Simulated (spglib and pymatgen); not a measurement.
# TiAu$_{2}$ in I4/mmm

```cif
data_Au4Ti2
_chemical_formula_sum 'Ti2 Au4'
_space_group_name_H-M_alt 'I4/mmm'
_space_group_IT_number 139
_space_group_name_Hall '-I 4 2'
_cell_length_a 3.43727
_cell_length_b 3.43727
_cell_length_c 8.57882
_cell_angle_alpha 90.000
_cell_angle_beta 90.000
_cell_angle_gamma 90.000
loop_
_atom_site_label
_atom_site_type_symbol
_atom_site_symmetry_multiplicity
_atom_site_Wyckoff_symbol
_atom_site_fract_x
_atom_site_fract_y
_atom_site_fract_z
_atom_site_occupancy
Ti1 Ti 2 a 0.00000 0.00000 0.00000 1
Au1 Au 4 e 0.00000 0.00000 0.33562 1
```

Task: Decompose the zone-centre vibrations into irreducible representations and say which are IR or Raman active.

Result: Point group 4/mmm, 3 atoms in the primitive cell, 9 modes. Γ = A1g + Eg + 2A2u + 2Eu. Acoustic: A2u + Eu. IR active: A2u + Eu. Raman active: A1g + Eg. Silent: none. (Labels as in phonopy's character tables, standard setting.)

Coordinates from mp-1018123 of the Materials Project (computed, not measured). (spglib and pymatgen; tolerance 0.01 Å.)
